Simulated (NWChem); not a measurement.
Species: CH3CaFN2

```xyz
8

Ca     0.2253    -0.8320     0.0000
F      0.0360    -2.8042     0.0000
C      0.3223     1.8365     0.0000
N      0.3004     1.1806    -1.1504
N      0.3004     1.1806     1.1504
H      0.3591     2.9455     0.0000
H      0.3213     1.7920    -1.9583
H      0.3213     1.7920     1.9583
```
Atoms are numbered in this order, from 1.

Results from NWChem. Geometry: optimised at PBE0/def2-SVP. Level: PBE0/def2-SVPD; rows give the wavelength of the field.

### Question
Among these, which field gives the highest value of “anisotropy (bohr³)”?
(A) static
(B) 1065 nm
(C) 589 nm

### Answer
C, 589 nm. Values: static 23.2; 1065 nm 23.6; 589 nm 24.5
